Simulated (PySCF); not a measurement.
Gas-phase reaction: HF + C = CHF

Energies from PySCF (xtb for GFN2), thermal terms from the rigid-rotor harmonic-oscillator model, ideal gas at 1 bar. † marks an energy on the PBE0/def2-TZVP geometry and frequencies; other levels use their own. Open shells (unrestricted): C (multiplicity 3); the rest are closed-shell singlets. GFN2 has no spin-polarisation term. Spin-orbit splitting is ignored; it lowers the true energy and changes the entropy of C. B3LYP is the form with VWN-RPA correlation. CHF: computed as isolated molecules; such fragments, hydroxides, amides, oligomers or adducts are transient or little studied in the gas.

ωB97X-V/def2-TZVP† gives ΔH°(298 K) = -317 kJ.

### Question
What do B3LYP/def2-TZVP†, ωB97M-V/def2-TZVP†, GFN2-xTB give?

### Answer
B3LYP/def2-TZVP†: -309 kJ; ωB97M-V/def2-TZVP†: -319 kJ; GFN2-xTB: -546 kJ. For scale, ΔH°(298 K) is -317 kJ at this level, -319 kJ at ωB97M-V/def2-TZVP†, and runs from -546 to -161 kJ over the 20 levels computed.
